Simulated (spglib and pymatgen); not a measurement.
**Cs₃PSe₄ in Pnma**

Space group Pnma (No. 62); a = 10.0743 Å, b = 12.1299 Å, c = 10.0306 Å, α = β = γ = 90.00°

| atom | site | symmetry | x | y | z |
|---|---|---|---|---|---|
| Cs | 4c | .m. | 0.1567 | 0.2500 | 0.5952 |
| Cs | 8d | 1 | 0.4648 | 0.0401 | 0.2954 |
| P | 4c | .m. | 0.2244 | 0.2500 | 0.0220 |
| Se | 4c | .m. | 0.0214 | 0.2500 | 0.9361 |
| Se | 8d | 1 | 0.1718 | 0.5995 | 0.4548 |
| Se | 4c | .m. | 0.2152 | 0.2500 | 0.2418 |

All Se atoms are moved by 0.15 Å along [100], the rest is kept.

What space group results, and how do the sites split?

Orthorhombic, point group mm2 (order 4, from 8), Pearson symbol oP32. Geometry alone; nothing is said of energy. Sites in one of the equivalent settings:

Space group Pmc2₁ (No. 26); a = 12.130 Å, b = 10.031 Å, c = 10.074 Å, α = β = γ = 90.00°

```json
[
 {"atom": "Cs", "site": "2b", "symmetry": "m..", "x": "0.5000", "y": "0.1548", "z": "0.8433"},
 {"atom": "Cs", "site": "2a", "symmetry": "m..", "x": "0.0000", "y": "0.3452", "z": "0.1567"},
 {"atom": "Cs", "site": "4c", "symmetry": "1", "x": "0.2901", "y": "0.5454", "z": "0.0352"},
 {"atom": "Cs", "site": "4c", "symmetry": "1", "x": "0.2099", "y": "0.0454", "z": "0.4648"},
 {"atom": "P", "site": "2b", "symmetry": "m..", "x": "0.5000", "y": "0.2720", "z": "0.2756"},
 {"atom": "P", "site": "2a", "symmetry": "m..", "x": "0.0000", "y": "0.2280", "z": "0.7244"},
 {"atom": "Se", "site": "2a", "symmetry": "m..", "x": "0.0000", "y": "0.6861", "z": "0.0363"},
 {"atom": "Se", "site": "2b", "symmetry": "m..", "x": "0.5000", "y": "0.1861", "z": "0.4935"},
 {"atom": "Se", "site": "4c", "symmetry": "1", "x": "0.3495", "y": "0.2048", "z": "0.1867"},
 {"atom": "Se", "site": "4c", "symmetry": "1", "x": "0.1505", "y": "0.7048", "z": "0.3431"},
 {"atom": "Se", "site": "2b", "symmetry": "m..", "x": "0.5000", "y": "0.4918", "z": "0.2997"},
 {"atom": "Se", "site": "2a", "symmetry": "m..", "x": "0.0000", "y": "0.0082", "z": "0.7301"}
]
```

Structure: Materials Project mp-583193, relaxed with DFT. By spglib and pymatgen, symprec 0.01 Å.
